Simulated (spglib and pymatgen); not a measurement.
**Ca4H12Rh3 in Im-3m**

```cif
data_H24Ca8Rh6
_chemical_formula_sum 'Ca8 H24 Rh6'
_space_group_name_H-M_alt 'Im-3m'
_space_group_IT_number 229
_space_group_name_Hall '-I 4 2 3'
_cell_length_a 7.27050
_cell_length_b 7.27050
_cell_length_c 7.27050
_cell_angle_alpha 90.000
_cell_angle_beta 90.000
_cell_angle_gamma 90.000
loop_
_atom_site_label
_atom_site_type_symbol
_atom_site_symmetry_multiplicity
_atom_site_Wyckoff_symbol
_atom_site_fract_x
_atom_site_fract_y
_atom_site_fract_z
_atom_site_occupancy
Ca1 Ca 8 c 0.25000 0.25000 0.25000 1
H1 H 12 e 0.00000 0.00000 0.26718 1
H2 H 12 d 0.00000 0.25000 0.50000 1
Rh1 Rh 6 b 0.00000 0.00000 0.50000 1
```

### Question
Decompose the zone-centre vibrations into irreducible representations and say which are IR or Raman active.

### Answer
Point group m-3m, 19 atoms in the primitive cell, 57 modes. Γ = A1g + A2g + 2Eg + 2T1g + 2T2g + A2u + Eu + 8T1u + 4T2u. Acoustic: T1u. IR active: 7T1u. Raman active: A1g + 2Eg + 2T2g. Silent: A2g + 2T1g + A2u + Eu + 4T2u. (Labels as in phonopy's character tables, standard setting.)

### Question
Which tensor components does the point group allow?

### Answer
| Quantity | Result |
|---|---|
| Point group | m-3m |
| Centre of inversion | yes |
| Chiral (Sohncke) group | no |
| Spontaneous polarisation | forbidden |
| Dielectric tensor | 1 independent; non-zero ε11, ε22, ε33 |
| Piezoelectric tensor | all zero |
| Elastic tensor | 3 independent; non-zero C11, C12, C13, C22, C23, C33, C44, C55, C66 |

(Cartesian frame: a along x, b in the xy plane; Voigt indices.)

The structure is the DFT-relaxed one (GGA, GGA+U or r2SCAN) of Materials Project entry mp-697126. (spglib and pymatgen; tolerance 0.01 Å.)
